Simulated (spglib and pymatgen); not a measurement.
This cell was written in a non-standard basis with a shifted origin.

```
PrAlPd
1.0
   -7.26892     0.00000     0.00000
   -7.26892     0.00000     4.22647
    3.63446     6.29507     4.22647
Al Pd Pr
3 3 3
Direct
  0.15354   0.81402   0.24486
  0.15354   0.03969   0.01919
  0.83055   0.58835   0.47053
  0.37921   0.48068   0.57819
  0.37921   0.14735   0.91153
  0.87921   0.31402   0.24486
  0.29857   0.31402   0.24486
  0.04049   0.73338   0.82550
  0.29857   0.89466   0.66422
```

Determine the space group and list the independent atoms.

Hexagonal, point group -6m2, Pearson symbol hP9; the primitive cell holds 9 atoms. Sites, in one of the equivalent choices of origin:

Space group P-62m (No. 189); a = 7.2689 Å, b = 7.2689 Å, c = 4.2265 Å, α = 90.00°, β = 90.00°, γ = 120.00°

| atom | site | symmetry | x | y | z |
|---|---|---|---|---|---|
| Pr | 3g | m2m | 0.4194 | 0.4194 | 0.5000 |
| Al | 3f | m2m | 0.0000 | 0.2257 | 0.0000 |
| Pd | 2c | -6.. | 0.3333 | 0.6667 | 0.0000 |
| Pd | 1b | -62m | 0.0000 | 0.0000 | 0.5000 |

Structure: Materials Project mp-1080703, relaxed with DFT. (spglib and pymatgen; tolerance 0.01 Å.)
